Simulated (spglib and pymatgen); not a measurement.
Simulated powder pattern, Co Kα, λ = 1.79026 Å (kinematic, ideal powder, no thermal factors, no anomalous dispersion; the 14 strongest lines at most, above 1 %, up to 2θ = 90°):

| 2θ (°) | I/Imax (%) |
|---|---|
| 47.57 | 47 |
| 47.82 | 100 |
| 49.23 | 7.7 |
| 50.43 | 63 |
| 52.25 | 26 |
| 57.83 | 24 |
| 58.39 | 7.2 |
| 58.65 | 23 |
| 61.01 | 39 |
| 61.10 | 13 |
| 62.30 | 9.5 |
| 65.96 | 18 |
| 84.44 | 12 |
| 89.72 | 14 |

**Question.** To which candidate does the pattern belong?
A) FePO4, P-1 (No. 2), a = 5.2566 Å, b = 5.3126 Å, c = 6.3265 Å, α = 73.95°, β = 86.21°, γ = 66.55°
B) Eu(FeP)2, I4/mmm (No. 139), a = b = 3.7760 Å, c = 10.8023 Å, α = β = γ = 90.00°
C) Ca(CoP)2, I4/mmm (No. 139), a = b = 3.8455 Å, c = 9.5199 Å, α = β = γ = 90.00°
D) FeCoP, Pnma (No. 62), a = 5.7116 Å, b = 3.5270 Å, c = 6.5253 Å, α = β = γ = 90.00°

**Answer.** D, FeCoP, Pnma (No. 62), a = 5.7116 Å, b = 3.5270 Å, c = 6.5253 Å, α = β = γ = 90.00°

Other candidates: Ca(CoP)2, DFT-relaxed, Materials Project mp-3210; Eu(FeP)2, DFT-relaxed, Materials Project mp-20095; FePO4, DFT-relaxed, Materials Project mp-753395.

Coordinates from mp-1095664 of the Materials Project (computed, not measured). Analysis: spglib and pymatgen, 0.01 Å.
